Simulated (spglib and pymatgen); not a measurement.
Simulated powder pattern, Fe Kα, λ = 1.93735 Å (kinematic, ideal powder, no thermal factors, no anomalous dispersion; the 14 strongest lines at most, above 1 %, up to 2θ = 90°):

```tsv
2θ (°)	I/Imax (%)
19.15	60
31.52	87
37.15	25
38.86	77
45.18	100
49.50	7.7
56.13	37
59.87	12
65.81	63
69.25	11
74.80	17
79.14	25
83.42	22
86.61	7.0
```

**Question.** Pick the candidate that matches the pattern.
(A) Rb2TiCl6, Fm-3m (No. 225), a = b = c = 9.9929 Å, α = β = γ = 90.00°
(B) Rb2PtCl6, Fm-3m (No. 225), a = b = c = 9.9746 Å, α = β = γ = 90.00°
(C) Rb2TcCl6, Fm-3m (No. 225), a = b = c = 10.0136 Å, α = β = γ = 90.00°
(D) Rb2NbCl6, Fm-3m (No. 225), a = b = c = 10.0863 Å, α = β = γ = 90.00°

**Answer.** D, Rb2NbCl6, Fm-3m (No. 225), a = b = c = 10.0863 Å, α = β = γ = 90.00°

Other candidates: Rb2TiCl6, DFT-relaxed, Materials Project mp-27827; Rb2TcCl6, DFT-relaxed, Materials Project mp-1209302; Rb2PtCl6, DFT-relaxed, Materials Project mp-23350.

Structure: Materials Project mp-571513, relaxed with DFT. Analysis: spglib and pymatgen, 0.01 Å.
